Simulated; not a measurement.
Cartesian coordinates (Å):
```xyz
15

C      2.3364    -0.1786     0.4131
O      1.2258    -0.6244    -0.3461
Si    -0.1044     0.3349    -0.5767
Si    -1.6011    -0.8767    -1.8828
Si    -1.1079     0.9477     1.4446
H      3.0962    -0.9615     0.3977
H      2.0529     0.0164     1.4541
H      2.7638     0.7373    -0.0114
H      0.2880     1.5951    -1.2762
H     -2.7975    -0.0335    -2.1418
H     -0.9984    -1.2682    -3.1815
H     -2.0325    -2.0996    -1.1598
H     -0.1809     1.7117     2.3207
H     -1.5671    -0.2545     2.1872
H     -2.2873     1.8043     1.1529
```
Charge 0, spin multiplicity 1.

Computed with frozen-core CCSD(T)/cc-pVTZ // ωB97X-D3(BJ)/def2-TZVP.

```json
{
 "HF energy": "-985.45230 Ha",
 "MP2 correlation energy": "-0.79197 Ha"
}
```

Q: Estimate the CCSD correlation energy, the (T) correction, the total energy and the T1 diagnostic.

A: 
| Item | Value |
|---|---|
| CCSD correlation energy | -0.86821 Ha |
| (T) correction | -0.03140 Ha |
| CCSD(T) total energy | -986.35192 Ha |
| T1 diagnostic | 0.013 |
